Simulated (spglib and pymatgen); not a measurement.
Space group P4/mbm (No. 127); a = 7.2393 Å, b = 7.2393 Å, c = 4.1206 Å, α = 90.00°, β = 90.00°, γ = 90.00°

```json
[
 {"atom": "Nd", "site": "4g", "symmetry": "m.2m", "x": "0.1830", "y": "0.3170", "z": "0.0000"},
 {"atom": "B", "site": "4h", "symmetry": "m.2m", "x": "0.4118", "y": "0.0882", "z": "0.5000"},
 {"atom": "B", "site": "8j", "symmetry": "m..", "x": "0.1737", "y": "0.0387", "z": "0.5000"},
 {"atom": "B", "site": "4e", "symmetry": "4..", "x": "0.0000", "y": "0.0000", "z": "0.2050"}
]
```

**Question.** List the spots of the zero-order Laue zone for the beam along [112].

**Answer.** one of each Friedel pair, out to 0.78 1/Å (kinematic intensities, thin crystal, no double diffraction; above 0.5 % of the strongest):

```tsv
hkl	g (1/Å)	d (Å)	I (%)
1 -1 0	0.195	5.119	2.0
1 1 -1	0.312	3.210	4.6
2 0 -1	0.368	2.719	100
0 2 -1	0.368	2.719	100
2 -2 0	0.391	2.559	36
3 -1 -1	0.500	2.001	30
1 -3 1	0.500	2.001	30
3 -3 0	0.586	1.706	75
2 2 -2	0.623	1.605	1.9
3 1 -2	0.653	1.531	1.7
1 3 -2	0.653	1.531	1.7
4 -2 -1	0.664	1.507	4.1
2 -4 1	0.664	1.507	4.1
4 0 -2	0.735	1.360	4.1
0 4 -2	0.735	1.360	4.1
4 -4 0	0.781	1.280	1.0
```

The structure is the DFT-relaxed one (GGA, GGA+U or r2SCAN) of Materials Project entry mp-1632. (spglib and pymatgen; tolerance 0.01 Å.)
